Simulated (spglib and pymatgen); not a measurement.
The cell below is in an arbitrary setting: basis, origin, orientation and order of atoms are not standard.

```
CELL_PARAMETERS angstrom
      0.00000     7.02598     0.00000
      0.00000     0.00000     5.88852
      7.57309     7.02598     5.88852
ATOMIC_POSITIONS crystal
  Al 0.53804 0.85870 0.05422
  Al 0.03804 0.54910 0.55422
  Al 0.27790 0.78896 0.81436
  Al 0.77790 0.09856 0.31436
  Pd 0.28590 0.73597 0.60967
  Pd 0.17928 0.56093 0.10967
  Pd 0.63666 0.08673 0.75891
  Pd 0.67928 0.73597 0.60967
  Pd 0.53004 0.91169 0.25891
  Pd 0.13666 0.91169 0.25891
  Pd 0.78590 0.56093 0.10967
  Pd 0.03004 0.08673 0.75891
  Pr 0.69093 0.51077 0.90133
  Pr 0.12501 0.13689 0.96725
  Pr 0.62501 0.44485 0.46725
  Pr 0.19093 0.20281 0.40133
```

Task: Reduce this cell to its standard setting and name the space group.

Result: Orthorhombic, point group mmm, Pearson symbol oP16; the primitive cell holds 16 atoms. Sites, in one of the equivalent choices of origin:

Space group Pnma (No. 62); a = 7.573 Å, b = 7.026 Å, c = 5.889 Å, α = β = γ = 90.00°

```tsv
atom	site	symmetry	x	y	z
Pr	4c	.m.	0.0330	0.2500	0.6540
Al	4c	.m.	0.3801	0.2500	0.3452
Pd	8d	1	0.1754	0.0533	0.0875
```

Structure: Materials Project mp-1189783, relaxed with DFT. Worked out with spglib and pymatgen to 0.01 Å.
